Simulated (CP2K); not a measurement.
Consider 2-isocyanooxazole at its PBE geometry (Å).

```xyz
9

C     3.3131   -0.4485    0.0608
N     2.1325   -0.3195    0.0084
C     0.7850   -0.1860   -0.0633
N    -0.0551   -0.8594   -0.8002
C    -1.2905   -0.3135   -0.4692
C    -1.1239    0.6723    0.4579
O     0.2233    0.7732    0.7387
H    -2.2080   -0.6715   -0.9227
H    -1.7764    1.3529    0.9895
```

Method: CP2K XAS_TDP, all-electron GAPW, PBEh(45%), aug-cc-pVDZ, TDA, GW2X-corrected core level, no relativity.

Q: Where do the N K-edge lines lie, and how strong are they?

Leading lines: N2 402.00 eV and N4 400.34 eV. The leading line of an atom is its first one with 35 % of the strongest within 2.5 eV of its lowest line over the strength cut. Core ionisation energies at this level: N2 407.66 and N4 406.54 eV.

The first six lines of each atom with a strength over 0.0015:

| atom | energy (eV) | states | strength, one atom | above the computed threshold |
| --- | --- | --- | --- | --- |
| N2 (bonded to 2 C) | 402.00 | 1 | 0.0228 |  |
|  | 402.21 | 1 | 0.0350 |  |
|  | 405.06 | 1 | 0.0247 |  |
|  | 406.91 | 1 | 0.0036 |  |
|  | 406.92 | 1 | 0.0020 |  |
|  | 407.04 | 1 | 0.0058 |  |
| N4 (bonded to 2 C) | 400.34 | 1 | 0.0462 |  |
|  | 403.75 | 1 | 0.0056 |  |
|  | 404.59 | 1 | 0.0023 |  |
|  | 405.50 | 1 | 0.0029 |  |
|  | 405.73 | 1 | 0.0022 |  |
|  | 405.99 | 1 | 0.0021 |  |

Lines are vertical, at one geometry, with no vibrational structure. GW2X ionisation energies and lines can be off by 1 to 2 eV either way, and a good line position may hide errors that cancel. These values hold no scalar relativity, about 0.2 eV for N 1s. Rydberg lines, and the discretised continuum above threshold, depend on the basis and the box.

Cost of the run (CP2K, core-level spectrum, PBEh(45%), all-electron, C4H2N2O, 9 atoms, basis aug-cc-pVDZ): 30 s of wall time on 2 threads of Arm Neoverse V1, shared host.

[Banner, clock and machine lines of the logs are left out without a mark of their own.]

[Logs are printed without paths, hosts, clocks, repeated set-up lines and the standing remarks that a program may print on its own settings, such as how far it seeks lower states.]

[Hosts, paths, dates, database ids (printed as entryN), source tags and the programs' standing remarks are cut or masked in the printed files.]
